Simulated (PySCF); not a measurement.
Gas-phase reaction: 2 InH2Cl + 3 CH2 = InCH3 + InHCl2 + C2H6

Computed with PySCF and rigid-rotor harmonic-oscillator thermochemistry at 1 bar. † marks an energy on the PBE0/def2-TZVP geometry and frequencies; other levels use their own. MP2 freezes the core. Open shells (unrestricted): CH2 (multiplicity 3); the rest are closed-shell singlets. In: scalar-relativistic def2 core potential, no spin-orbit coupling. InH2Cl, InCH3, InHCl2: computed as isolated molecules; such fragments, hydroxides, amides, oligomers or adducts are transient or little studied in the gas. MP2 isn't extrapolated to the basis-set limit; its ΔH°(298 K) is -1244.6 kJ in def2-SVP and -1296.3 kJ in def2-TZVPP. The harmonic model lacks anharmonicity and excited electronic states, which grow with temperature; levels with a mode under 35 cm⁻¹ are left out. Internal rotation in C2H6 is treated as a harmonic vibration of one conformer, which makes the entropy rough. Soft modes under 120 cm⁻¹ make the harmonic entropy rough for InHCl2.

ΔH° and ΔS° at 298 K: BLYP/def2-TZVP† -1263 kJ, -338 J/K; M06-2X/def2-TZVP† -1262 kJ, -338 J/K; MP2/def2-SVP† -1245 kJ, -338 J/K; MP2/def2-TZVPP† -1296 kJ, -338 J/K; PBE/def2-SVP -1310 kJ, -337 J/K; PBE0/def2-QZVP† -1257 kJ, -338 J/K.

Q: With the heat capacities included, give log10 K (1 bar) at 600, 1000, 1800, 2000, 2500 K from BLYP/def2-TZVP†, M06-2X/def2-TZVP†, MP2/def2-SVP†, MP2/def2-TZVPP†, PBE/def2-SVP, PBE0/def2-QZVP†.

A: 
```json
[
 {"T (K)": "600", "BLYP/def2-TZVP†": "91.9", "M06-2X/def2-TZVP†": "91.9", "MP2/def2-SVP†": "90.3", "MP2/def2-TZVPP†": "94.8", "PBE/def2-SVP": "96.0", "PBE0/def2-QZVP†": "91.4"},
 {"T (K)": "1000", "BLYP/def2-TZVP†": "47.5", "M06-2X/def2-TZVP†": "47.5", "MP2/def2-SVP†": "46.6", "MP2/def2-TZVPP†": "49.3", "PBE/def2-SVP": "50.0", "PBE0/def2-QZVP†": "47.2"},
 {"T (K)": "1800", "BLYP/def2-TZVP†": "18.0", "M06-2X/def2-TZVP†": "18.0", "MP2/def2-SVP†": "17.5", "MP2/def2-TZVPP†": "19.0", "PBE/def2-SVP": "19.4", "PBE0/def2-QZVP†": "17.8"},
 {"T (K)": "2000", "BLYP/def2-TZVP†": "14.3", "M06-2X/def2-TZVP†": "14.3", "MP2/def2-SVP†": "13.8", "MP2/def2-TZVPP†": "15.2", "PBE/def2-SVP": "15.7", "PBE0/def2-QZVP†": "14.2"},
 {"T (K)": "2500", "BLYP/def2-TZVP†": "7.8", "M06-2X/def2-TZVP†": "7.8", "MP2/def2-SVP†": "7.4", "MP2/def2-TZVPP†": "8.5", "PBE/def2-SVP": "8.9", "PBE0/def2-QZVP†": "7.6"}
]
```
